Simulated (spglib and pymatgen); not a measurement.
**Y$_{5}$Ga$_{3}$ in P6₃/mcm**

```cif
data_Ga6Y10
_chemical_formula_sum 'Y10 Ga6'
_space_group_name_H-M_alt 'P63/mcm'
_space_group_IT_number 193
_space_group_name_Hall '-P 6c 2'
_cell_length_a 8.62572
_cell_length_b 8.62572
_cell_length_c 6.59151
_cell_angle_alpha 90.000
_cell_angle_beta 90.000
_cell_angle_gamma 120.000
loop_
_atom_site_label
_atom_site_type_symbol
_atom_site_symmetry_multiplicity
_atom_site_Wyckoff_symbol
_atom_site_fract_x
_atom_site_fract_y
_atom_site_fract_z
_atom_site_occupancy
Y1 Y 4 d 0.33333 0.66667 0.00000 1
Y2 Y 6 g 0.25470 0.25470 0.75000 1
Ga1 Ga 6 g 0.39276 0.39276 0.25000 1
```

Question: How many optical modes are there at Γ, of which symmetry, and which show in IR and Raman spectra?

Answer: Point group 6/mmm, 16 atoms in the primitive cell, 48 modes. Γ = 2A1g + 3A2g + B1g + 2B2g + 3E1g + 5E2g + 3A2u + 3B1u + 2B2u + 5E1u + 3E2u. Acoustic: A2u + E1u. IR active: 2A2u + 4E1u. Raman active: 2A1g + 3E1g + 5E2g. Silent: 3A2g + B1g + 2B2g + 3B1u + 2B2u + 3E2u. (Labels as in phonopy's character tables, standard setting.)

Coordinates from mp-510521 of the Materials Project (computed, not measured). (spglib and pymatgen; tolerance 0.01 Å.)
